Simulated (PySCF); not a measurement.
AlF, SMILES [F][Al] (connectivity only; charge and spin as stated), neutral, multiplicity 1. Coordinates come from a PBE0-D3(BJ)/def2-TZVPD optimisation.

TDA-CAM-B3LYP/def2-TZVPD in PySCF 2.14.0 puts the lowest singlet excitations at 5.73, 5.73, 6.79, 7.24, 8.00, 8.00 eV and the lowest triplet (TDA) at 3.27 eV.

Question: What are the lowest singlet roots from PySCF with EOM-CCSD/aug-cc-pVDZ? (Estimate from the structure and the level; the computed values follow.)

Answer: 5.50, 5.50, 6.79, 7.26, 7.95, 7.95 eV; triplets 3.26, 3.26, 5.59 eV. S1 differs by -0.23 eV (second minus first; roots are paired by order, and the bases may differ).
